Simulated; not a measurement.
Molecule: Si2H, net charge 0, doublet state. It need not be the lowest isomer of its formula. SMILES: [Si]#[SiH]
Geometry: optimised at B3LYP-D3(BJ)/def2-TZVP.

Parts of the frozen-core correlation energy in cc-pV(D+d)Z (hartree). Frozen orbitals: 10; correlated occupied orbitals by spin: 5 and 4; virtual: 36 and 37. Open shells are spin-unrestricted. Spin-orbit coupling is left out. No relativistic terms.

```csv
term,value
reference (HF),-578.32468
MP2 opposite-spin,-0.11785
MP2 same-spin,-0.03268
CCSD correlation,-0.19289
(T),-0.01080
CCSDT minus CCSD(T),-0.00235
T1 diagnostic,0.076
largest doubles amplitude,0.154
<S^2> of the reference,1.067
```
